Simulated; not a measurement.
Input file for the program: R-revPBE/def2-TZVPPD on PH3 (SMILES P) with ghost functions. Files ending in .json are basis or fitting sets from the Basis Set Exchange.

Input for the program:
```yaml
crystal:
  periodic: [false, false, false]
  atoms:
    - {symbol: P, position_ang: [-0.42108893, 0.09915335, 0.32329410]}
    - {symbol: H, position_ang: [-1.76833020, 0.27508622, -0.07530665]}
    - {symbol: H, position_ang: [0.04392685, 1.26213549, -0.33703987]}
    - {symbol: H, position_ang: [-0.10115454, -0.77226859, -0.74561368]}
basis:
  gaussian:
    orbitals: def2-TZVPPD.json
    ghost_atoms:
      - {symbol: C, position_ang: [-0.34721479, 0.45845580, 4.33582318]}
      - {symbol: O, position_ang: [0.31812407, -0.61321240, 3.69172850]}
      - {symbol: H, position_ang: [0.06788734, 1.43430873, 4.05570425]}
      - {symbol: H, position_ang: [-0.20964651, 0.32535289, 5.40873550]}
      - {symbol: H, position_ang: [-1.42397492, 0.46525302, 4.12689768]}
      - {symbol: H, position_ang: [0.19964829, -0.50944753, 2.73768061]}
hamiltonian:
  xc: {name: revPBE}
scf: {lower_state_search: off}
```

Output:

```
Functional definition: revPBE
[...]
these checks for a lower state are left out or cut short: stability, starts, cluster_reference, orbital_swaps, neighbouring_geometries, increment
integrals: 0.13 GiB planned
1039 factors; their error is unknown
mean field: 1.04 GiB planned
mean field evaluation 1: about -9335.0451 eV, gradient 1.6e1 eV
mean field evaluation 2: about -9335.3368 eV, gradient 1.4e1 eV
mean field evaluation 4: about -9335.9192 eV, gradient 5.6e-1 eV
mean field evaluation 8: about -9335.9012 eV, gradient 6.8e-3 eV
mean field -9335.90119939 eV, -343.0880409766 hartree, gradient 8.4e-7 eV, S^2 0.000000; 0 other end points of the search recorded, 0 dependent functions left out
reference -9335.90125294 eV, -343.0880429445 hartree; 9, 9 occupied and 235, 235 virtual orbitals, 1039 factors
Total energy: -9335.90125294 eV, -343.0880429445 hartree
Checks for a lower state left out: stability, starts, cluster_reference, orbital_swaps, neighbouring_geometries, increment
```

The run converged.

Cost: very roughly 1.6 core-seconds.
